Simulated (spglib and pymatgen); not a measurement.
```
CELL_PARAMETERS angstrom
      3.53914     0.00000     0.00000
     -1.76957     3.06499     0.00000
      0.00000     0.00000    13.90929
ATOMIC_POSITIONS crystal
  Nb 0.00000 0.00000 0.25372
  Nb 0.66667 0.33333 0.74894
  Cu 0.00000 0.00000 0.03658
  Se 0.00000 0.00000 0.63212
  Se 0.66667 0.33333 0.37168
  Se 0.66667 0.33333 0.13232
  Se 0.00000 0.00000 0.86864
```

### Question
Reduce this cell to its standard setting and name the space group.

### Answer
Trigonal, point group 3m, Pearson symbol hP7; the primitive cell holds 7 atoms. Sites, in one of the equivalent choices of origin:

Space group P3m1 (No. 156); a = b = 3.539 Å, c = 13.909 Å, α = β = 90.00°, γ = 120.00°

```tsv
atom	site	symmetry	x	y	z
Nb	1a	3m.	0.0000	0.0000	0.2537
Nb	1c	3m.	0.6667	0.3333	0.7489
Cu	1a	3m.	0.0000	0.0000	0.0366
Se	1a	3m.	0.0000	0.0000	0.6321
Se	1c	3m.	0.6667	0.3333	0.3717
Se	1c	3m.	0.6667	0.3333	0.1323
Se	1a	3m.	0.0000	0.0000	0.8686
```

Structure: Materials Project mp-1220686, relaxed with DFT. By spglib and pymatgen, symprec 0.01 Å.
